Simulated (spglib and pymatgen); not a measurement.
Space group R-3m, hexagonal axes (No. 166); a = 3.586 Å, b = 3.586 Å, c = 19.729 Å, α = 90.00°, β = 90.00°, γ = 120.00°

```csv
atom,site,symmetry,x,y,z
Na,3b,-3m,0.0000,0.0000,0.5000
Ti,3a,-3m,0.0000,0.0000,0.0000
S,6c,3m,0.0000,0.0000,0.2624
```

**Question.** Expand the sites to the full conventional cell.

**Answer.** 12 atoms, in fractional coordinates:

```csv
atom,x,y,z
Na,0.0000,0.0000,0.5000
Na,0.3333,0.6667,0.1667
Na,0.6667,0.3333,0.8333
Ti,0.0000,0.0000,0.0000
Ti,0.3333,0.6667,0.6667
Ti,0.6667,0.3333,0.3333
S,0.0000,0.0000,0.2624
S,0.0000,0.0000,0.7376
S,0.3333,0.6667,0.4043
S,0.3333,0.6667,0.9291
S,0.6667,0.3333,0.0709
S,0.6667,0.3333,0.5957
```

Structure: Materials Project mp-7942, relaxed with DFT. By spglib and pymatgen, symprec 0.01 Å.
